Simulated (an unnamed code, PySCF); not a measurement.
C3H4O2, SMILES C(=O)/C=C\O. Atoms are numbered in the order given.

```xyz
9

O     -0.9330     1.2232     0.0000
C      0.3004     1.2335     0.0000
C      1.1032     0.0318     0.0000
C      0.4665    -1.1782     0.0000
O     -0.8369    -1.3258     0.0000
H      0.8329     2.2112     0.0000
H      2.1923     0.0858     0.0000
H      1.0190    -2.1271     0.0000
H     -1.2186    -0.4000     0.0000
```

Coordinates come from a ωB97X-D3(BJ)/def2-SVP optimisation. Other conformers were not sampled.

Two levels are set side by side: PBE-D3(BJ)/def2-SVP (unnamed code) and ωB97X-D3(BJ)/def2-SVP (PySCF). Each level has its own optimised geometry; the coordinates shown are those of the second. Frequencies come from the Hessian of PySCF at each geometry. Differences are taken from unrounded values.

```
quantity                            ωB97X-D3(BJ)
----------------------------------  ------------
mean bond length (Å)                       1.208
bond O1–C2 (Å)                             1.233
bond C2–C3 (Å)                             1.445
bond C3–C4 (Å)                             1.367
bond C4–O5 (Å)                             1.312
bond C2–H6 (Å)                             1.113
bond C3–H7 (Å)                             1.090
bond C4–H8 (Å)                             1.098
bond O5–H9 (Å)                             1.001
highest harmonic wavenumber (cm⁻¹)          3263
mean harmonic wavenumber (cm⁻¹)             1438
zero-point energy (kcal/mol)               43.17
```

What does PBE-D3(BJ) give, and how far is it from ωB97X-D3(BJ)? (The exact figures need the calculation; the answer reports its results.)


```csv
quantity,PBE-D3(BJ),PBE-D3(BJ) minus ωB97X-D3(BJ)
mean bond length (Å),1.222,0.014
bond O1–C2 (Å),1.259,0.026
bond C2–C3 (Å),1.432,-0.013
bond C3–C4 (Å),1.389,0.021
bond C4–O5 (Å),1.309,-0.003
bond C2–H6 (Å),1.120,0.007
bond C3–H7 (Å),1.097,0.007
bond C4–H8 (Å),1.108,0.010
bond O5–H9 (Å),1.060,0.058
highest harmonic wavenumber (cm⁻¹),3169,-94
mean harmonic wavenumber (cm⁻¹),1358,-80
zero-point energy (kcal/mol),40.77,-2.40
```

Exact exchange shortens and stiffens bonds; PBE has none. Differences between two approximate levels are no errors against the true value.
